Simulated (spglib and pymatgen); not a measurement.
## K2(TaS2)3 in R32

```cif
data_K12S36Ta18
_chemical_formula_sum 'K12 Ta18 S36'
_space_group_name_H-M_alt 'R32 :H'
_space_group_IT_number 155
_space_group_name_Hall 'R 3 2"'
_cell_length_a 5.87856
_cell_length_b 5.87856
_cell_length_c 47.36363
_cell_angle_alpha 90.000
_cell_angle_beta 90.000
_cell_angle_gamma 120.000
loop_
_atom_site_label
_atom_site_type_symbol
_atom_site_symmetry_multiplicity
_atom_site_Wyckoff_symbol
_atom_site_fract_x
_atom_site_fract_y
_atom_site_fract_z
_atom_site_occupancy
K1 K 6 c 0.00000 0.00000 0.08372 1
K2 K 6 c 0.00000 0.00000 0.41715 1
Ta1 Ta 3 a 0.00000 0.00000 0.00000 1
Ta2 Ta 6 c 0.00000 0.00000 0.33341 1
Ta3 Ta 9 e 0.66905 0.66905 0.50000 1
S1 S 18 f 0.33533 0.33203 0.13434 1
S2 S 18 f 0.33502 0.33314 0.03240 1
```

Task: Do the factor-group analysis of the Γ-point phonons.

Result: Point group 32, 22 atoms in the primitive cell, 66 modes. Γ = 10A1 + 12A2 + 22E. Acoustic: A2 + E. IR active: 11A2 + 21E. Raman active: 10A1 + 21E. Silent: none. (Labels as in phonopy's character tables, standard setting.)

The structure is the DFT-relaxed one (GGA, GGA+U or r2SCAN) of Materials Project entry mp-1223710. Analysis: spglib and pymatgen, 0.01 Å.
